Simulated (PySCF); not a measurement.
From computed data to an observable: oscillator strength and radiative lifetime

CH3BrF2Si, SMILES F[Si](Br)(F)C.

Geometry optimised at r2SCAN-D4/def2-SVP.

PySCF with TDA-PBE/def2-SVPD puts the first singlet state with f over 0.02 at 6.98 eV (vertical), with the transition dipole (0.578, 0.139, 0.000) in atomic units.

### Question
Find the oscillator strength, the wavelength and the radiative lifetime that this transition would have in vacuum if emission retraced absorption.

### Answer

|μ|² = 0.3534 au, so |μ| = 1.51 D. ΔE = 6.98/27.211 = 0.2565 hartree. f = (2/3) ΔE |μ|² = 0.060 (the program prints 0.060).
λ = 1239.84/6.98 = 178 nm; ν = 56297 cm⁻¹.
Einstein's coefficient A = 0.6670 ν² f s⁻¹ (ν in cm⁻¹) = 1.3e8 s⁻¹, so τ = 1/A = 7.8 ns. This state is S1. The figure is the radiative limit of this one transition; relaxation, internal conversion, crossing to triplets and a medium change what is measured.
